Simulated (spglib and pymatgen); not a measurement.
# Cs2NaLiF6: a form to analyse

The cell below is in an arbitrary setting: basis, origin, orientation and order of atoms are not standard.

```cif
data_Cs2F6LiNa
_chemical_formula_sum 'Cs2 F6 Li1 Na1'
_space_group_name_H-M_alt 'P 1'
_space_group_IT_number 1
_cell_length_a 6.24581
_cell_length_b 10.81805
_cell_length_c 6.24581
_cell_angle_alpha 73.221
_cell_angle_beta 120.000
_cell_angle_gamma 150.000
loop_
_space_group_symop_operation_xyz
  'x, y, z'
loop_
_atom_site_label
_atom_site_type_symbol
_atom_site_fract_x
_atom_site_fract_y
_atom_site_fract_z
_atom_site_occupancy
Cs1 Cs 0.58889 0.92826 0.54631 1
Cs2 Cs 0.08889 0.42826 0.04631 1
F1 F 0.57388 0.41325 0.06132 1
F2 F 0.10390 0.94327 0.06132 1
F3 F 0.63392 0.94327 0.06132 1
F4 F 0.04386 0.41325 0.53130 1
F5 F 0.57388 0.41325 0.53130 1
F6 F 0.10390 0.94327 0.53130 1
Li1 Li 0.33889 0.17826 0.29631 1
Na1 Na 0.83889 0.67826 0.79631 1
```

**Question.** Determine the space group and list the independent atoms.

**Answer.** Cubic, point group m-3m, Pearson symbol cF40; the primitive cell holds 10 atoms. Sites, in one of the equivalent choices of origin:

Space group Fm-3m (No. 225); a = b = c = 8.8329 Å, α = β = γ = 90.00°

```
atom  site  symmetry       x       y       z
----  ----  --------  ------  ------  ------
Cs      8c      -43m  0.2500  0.2500  0.2500
Na      4b      m-3m  0.5000  0.5000  0.5000
Li      4a      m-3m  0.0000  0.0000  0.0000
F      24e      4m.m  0.0000  0.0000  0.2350
```

Structure: Materials Project mp-989559, relaxed with DFT. (spglib and pymatgen; tolerance 0.01 Å.)
